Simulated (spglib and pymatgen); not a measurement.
# Pr₂GeRh₃: a form to analyse

Space group R-3m, hexagonal axes (No. 166); a = b = 5.6892 Å, c = 12.0457 Å, α = β = 90.00°, γ = 120.00°

```
atom  site  symmetry       x       y       z
----  ----  --------  ------  ------  ------
Pr      6c        3m  0.0000  0.0000  0.3710
Ge      3a       -3m  0.0000  0.0000  0.0000
Rh      9d      .2/m  0.5000  0.5000  0.5000
```

Question: List the spots of the zero-order Laue zone for the beam along [111].

Answer: one of each Friedel pair, out to 0.88 1/Å (kinematic intensities, thin crystal, no double diffraction; above 0.5 % of the strongest):

| hkl | g (1/Å) | d (Å) | I (%) |
|---|---|---|---|
| 0 1 -1 | 0.219 | 4.560 | 0.9 |
| 0 2 -2 | 0.439 | 2.280 | 100 |
| 3 -1 -2 | 0.562 | 1.779 | 1.0 |
| 3 -3 0 | 0.609 | 1.642 | 21 |
| 3 0 -3 | 0.658 | 1.520 | 48 |
| 0 3 -3 | 0.658 | 1.520 | 48 |
| 3 1 -4 | 0.804 | 1.244 | 18 |
| 0 4 -4 | 0.877 | 1.140 | 3.0 |

Coordinates from mp-1077830 of the Materials Project (computed, not measured). By spglib and pymatgen, symprec 0.01 Å.
